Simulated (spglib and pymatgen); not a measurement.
Data:

```xyz
8
Lattice="-3.1893 3.1893 6.3685 3.1893 -3.1893 6.3685 3.1893 3.1893 -6.3685" Properties=species:S:1:pos:R:3 pbc="T T T"
Li     0.0000     0.0000     0.0000
In     0.0000     3.1893     3.1843
In     0.0000     0.0000     6.3685
Cu     3.1893     0.0000     3.1843
Te     1.4471     1.6536    -1.6445
Te    -1.5357     1.7422     8.0130
Te     1.7422     1.5357     4.7240
Te     4.7250     1.4471     1.6445
```

Problem. What is the symmetry of this crystal? Give space group, standard cell and sites.

Solution. Tetragonal, point group -4, Pearson symbol tI16; the primitive cell holds 8 atoms. Sites, in one of the equivalent choices of origin:

Space group I-4 (No. 82); a = b = 6.3786 Å, c = 12.7370 Å, α = β = γ = 90.00°

```
atom  site  symmetry       x       y       z
----  ----  --------  ------  ------  ------
Li      2a      -4..  0.0000  0.0000  0.0000
In      2c      -4..  0.0000  0.5000  0.2500
In      2b      -4..  0.0000  0.0000  0.5000
Cu      2d      -4..  0.5000  0.0000  0.2500
Te      8g         1  0.2731  0.2408  0.3709
```

Coordinates from mp-1222542 of the Materials Project (computed, not measured). Analysis: spglib and pymatgen, 0.01 Å.
